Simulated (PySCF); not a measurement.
Gas-phase reaction: SnF2 + 2 H = SnH2F2

Method: PySCF energies (xtb for GFN2) plus ideal-gas RRHO corrections (1 bar). † marks an energy on the PBE0/def2-TZVP geometry and frequencies; other levels use their own. Open shells (unrestricted): H (multiplicity 2); the rest are closed-shell singlets. GFN2 has no spin-polarisation term. B3LYP is the form with VWN-RPA correlation. Sn: scalar-relativistic def2 core potential, no spin-orbit coupling. SnH2F2: computed as isolated molecules; such fragments, hydroxides, amides, oligomers or adducts are transient or little studied in the gas.

B3LYP/def2-TZVP† gives ΔH°(298 K) = -371 kJ.

Task: What do GFN2-xTB, PBE0/def2-SVP†, LDA/def2-TZVP† give?

Result: GFN2-xTB: -304 kJ; PBE0/def2-SVP†: -372 kJ; LDA/def2-TZVP†: -422 kJ. For scale, ΔH°(298 K) is -371 kJ at this level, -389 kJ at ωB97M-V/def2-TZVP†, and runs from -422 to -304 kJ over the 18 levels computed.
